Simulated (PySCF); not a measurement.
Gas-phase reaction: 2 GeH₂Cl₂ ⇌ GeCl₄ + GeH₂ + 2 H

Computed with PySCF (xtb for GFN2) and rigid-rotor harmonic-oscillator thermochemistry at 1 bar. † marks an energy on the PBE0/def2-TZVP geometry and frequencies; other levels use their own. MP2 and CCSD(T) freeze the core. 6-31G* has spherical d functions here. Open shells (unrestricted): H (multiplicity 2); the rest are closed-shell singlets. GFN2 has no spin-polarisation term. B3LYP is the form with VWN-RPA correlation. Ge: all electrons, no relativistic terms. GeH₂: computed as isolated molecules; such fragments, hydroxides, amides, oligomers or adducts are transient or little studied in the gas. MP2 isn't extrapolated to the basis-set limit; its ΔH°(298 K) is 577.2 kJ in def2-SVP and 603.4 kJ in def2-TZVPP. CCSD(T) isn't extrapolated to the basis-set limit; its ΔH°(298 K) is 587.0 kJ in def2-SVP and 616.1 kJ in def2-TZVPP. The harmonic model lacks anharmonicity and excited electronic states, which grow with temperature; levels with a mode under 35 cm⁻¹ are left out.

ΔH° and ΔS° at 298 K: B3LYP/6-31G* 604 kJ, 197 J/K; B3LYP/def2-TZVP† 609 kJ, 197 J/K; BLYP/def2-TZVP† 589 kJ, 197 J/K; CCSD(T)/def2-SVP† 587 kJ, 197 J/K; GFN2-xTB 631 kJ, 204 J/K; MP2/def2-SVP† 577 kJ, 197 J/K.

Q: With the heat capacities included, give log10 K (1 bar) at 800, 1000, 1200, 1400, 2500 K from B3LYP/6-31G*, B3LYP/def2-TZVP†, BLYP/def2-TZVP†, CCSD(T)/def2-SVP†, GFN2-xTB, MP2/def2-SVP†.

A: 
| T (K) | B3LYP/6-31G* | B3LYP/def2-TZVP† | BLYP/def2-TZVP† | CCSD(T)/def2-SVP† | GFN2-xTB | MP2/def2-SVP† |
|---|---|---|---|---|---|---|
| 800 | -28.6 | -28.9 | -27.6 | -27.5 | -30.1 | -26.9 |
| 1000 | -20.6 | -20.8 | -19.8 | -19.7 | -21.7 | -19.2 |
| 1200 | -15.2 | -15.4 | -14.5 | -14.5 | -16.1 | -14.1 |
| 1400 | -11.4 | -11.5 | -10.8 | -10.7 | -12.1 | -10.4 |
| 2500 | -1.3 | -1.3 | -0.9 | -0.9 | -1.6 | -0.7 |
